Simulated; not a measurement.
Unnamed-code run on a sheet of Br (2 atoms in the cell): self-consistent single point.

Level of theory: PBE (plane waves, PAW; the unnamed code).

The change in words: lattice scaled in the plane by 0.97. Reference geometry:
```xyz
2
Lattice="3.5856 0.0000 0.0000 -1.7928 3.1052 0.0000 0.0000 0.0000 15.2143" Properties=species:S:1:pos:R:3 pbc="T T T"
Br     1.8065     1.0175     8.1974
Br    -0.0137     2.0877     7.0169
```

Reference input (self-consistent single point, DFT, PBE, plane waves, default PAW files): basis.ecutwfc = 420 eV; kpoints.mp_grid.grid = 9 9 1; hamiltonian.xc = pbe; hamiltonian.pseudopotentials = {kind: paw} (the program's default PAW files); scf.occupations.method = methfessel_paxton; scf.occupations.width = 0.1 eV. This run's input differs from it in these lines:

```diff
@@ -2,4 +2,4 @@
   lattice:
-    - [3.58562700, 0.00000000, 0.00000000]
-    - [-1.79281300, 3.10524400, 0.00000000]
+    - [3.47805800, 0.00000000, 0.00000000]
+    - [-1.73902900, 3.01208700, 0.00000000]
     - [0.00000000, 0.00000000, 15.21425900]
```

Output, abridged:

```
SCF iter   1: F=—  HF=-5561.088784 eV  |F-HF|=—  |Δ(HF+E_count)|=         —  Δρ=5.98e-3  dr2=5.53e-2  ethr=1.77e-3  ⟨swp⟩=8.6  Hψ=3952  notcnv=0
all-band conjugate gradients solve this SCF's bands
preconditioner: auto → LDOS
SCF iter   2: F=—  HF=-5561.080107 eV  |F-HF|=—  |Δ(HF+E_count)|=   8.68e-3  S|Δr|=    0.00e0  Δρ=2.90e-3  dr2=1.09e-2  ethr=3.95e-4  ⟨swp⟩=3.4  Hψ=1300  notcnv=0  defer=1
   [... lines left out ...]
SCF iter   5: F=—  HF=-5561.077944 eV  |F-HF|=—  |Δ(HF+E_count)|=   1.28e-5  S|Δr|=    0.00e0  Δρ=4.33e-5  dr2=3.73e-6  ethr=7.15e-7  ⟨swp⟩=2.1  Hψ=670  notcnv=0  defer=1
SCF iter   6: F=—  HF=-5561.077953 eV  |F-HF|=—  |Δ(HF+E_count)|=   9.14e-6  S|Δr|=    0.00e0  Δρ=9.22e-6  dr2=1.30e-7  ethr=2.66e-8  ⟨swp⟩=2.1  Hψ=736  notcnv=0  defer=1
SCF iter   7: F=-5561.077954 eV  HF=-5561.077954 eV  |F-HF|=3.66e-8  |Δ(HF+E_count)|=   7.28e-7  S|Δr|=    0.00e0  Δρ=3.10e-6  dr2=1.58e-8  ethr=7.14e-10  ⟨swp⟩=11.1  Hψ=3032  notcnv=0
SCF 1 converged in 7 iterations: F = -5561.077954 eV  dr2 = 1.58e-8
Stability not checked (fill_not_monotonic)
Free energy (F): -5561.077954 eV
Internal energy: -5561.080002 eV  (E = F + TS)
E sigma→0 (E₀):  -5561.078466 eV
Entropy (-TS):   0.002048 eV (1.024 meV/atom)
Fermi energy:    -0.998460 eV
--- Forces (eV/Å), atoms counted from 1 ---
  atom   1  Br     0.19895201    -0.17410100     6.59859554
  atom   2  Br    -0.19895201     0.17410100    -6.59859554
--- Stress (GPa, compression-positive) ---
       14.824091       0.330223       0.236084
        0.330223      15.186674      -0.206605
        0.236084      -0.206606       7.830039
  P = ⅓ Tr σ = 12.6136 GPa (126.136 kbar)
  The stress holds the Pulay correction. Without it, at fixed plane waves, as pw.x and ABINIT print it: P = 12.6072 GPa
```

The run converged in 7 iterations. Against the reference run the free energy rises by 421 meV/atom and the largest force goes from 5.025 to 6.604 eV/Å.

The starting cell was generated: these elements placed on a structure prototype, without a prior relaxation; it need not be a known phase or ordering of this composition. Its atoms were displaced at random. For this run, on top of that: lattice scaled in the plane by 0.97. Forces in this geometry exceed 1 eV/Å.

Keys are those of the unnamed code.
